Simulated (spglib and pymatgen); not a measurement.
Total pair distribution g(r) of the ideal crystal, all pairs weighted alike, broadened by a Gaussian of σ = 0.08 Å:

```
r (Å) | g(r)
      1.1 |  0.00
      1.2 |  0.02
      1.3 | ##### 0.46
      1.4 | ########################## 2.47
      1.5 | ############################## 2.82
      1.6 | ####### 0.69
      1.7 |  0.05
      1.8 | ### 0.26
      1.9 | ############## 1.36
      2.0 | ################# 1.56
      2.1 | #### 0.40
      2.2 | ## 0.16
      2.3 | ########## 0.97
      2.4 | ################## 1.71
      2.5 | ######### 0.82
      2.6 | ###### 0.53
      2.7 | ########### 1.05
      2.8 | ############## 1.29
      2.9 | ####### 0.70
      3.0 | ### 0.32
      3.1 | ##### 0.51
      3.2 | ########### 0.99
      3.3 | ############## 1.28
      3.4 | ############ 1.12
      3.5 | ########## 0.96
      3.6 | ############ 1.10
      3.7 | ########## 0.90
      3.8 | ######### 0.83
      3.9 | ############# 1.21
      4.0 | ############# 1.24
      4.1 | ########## 0.93
      4.2 | ########## 0.95
      4.3 | ########### 1.07
      4.4 | ######### 0.82
      4.5 | ######### 0.83
      4.6 | ########### 1.07
      4.7 | ################ 1.51
      4.8 | ################# 1.55
      4.9 | ############# 1.20
      5.0 | ########## 0.93
      5.1 | ########## 0.92
      5.2 | ########### 1.02
      5.3 | ########### 1.05
      5.4 | ########## 0.97
      5.5 | ######## 0.79
      5.6 | ######## 0.71
      5.7 | ######### 0.85
      5.8 | ########### 1.04
      5.9 | ########### 1.02
      6.0 | ########## 0.91
```

Task: Pick the candidate that matches the pair distribution.
(A) LaCrO3, Pnma (No. 62), a = 5.5057 Å, b = 7.7860 Å, c = 5.5198 Å, α = β = γ = 90.00°
(B) K2SO4, Pnma (No. 62), a = 7.4296 Å, b = 5.7367 Å, c = 10.0158 Å, α = β = γ = 90.00°
(C) BaSO4, P2₁2₁2₁ (No. 19), a = 6.2851 Å, b = 7.0758 Å, c = 8.0069 Å, α = β = γ = 90.00°
(D) Cr2(SO4)3, R-3, hexagonal axes (No. 148), a = b = 8.1259 Å, c = 21.9928 Å, α = β = 90.00°, γ = 120.00°

Result: D, Cr2(SO4)3, R-3, hexagonal axes (No. 148), a = b = 8.1259 Å, c = 21.9928 Å, α = β = 90.00°, γ = 120.00°

Other candidates: K2SO4, DFT-relaxed, Materials Project mp-4529; BaSO4, DFT-relaxed, Materials Project mp-1190568; LaCrO3, DFT-relaxed, Materials Project mp-19281.

Structure: Materials Project mp-19361, relaxed with DFT. Worked out with spglib and pymatgen to 0.01 Å.
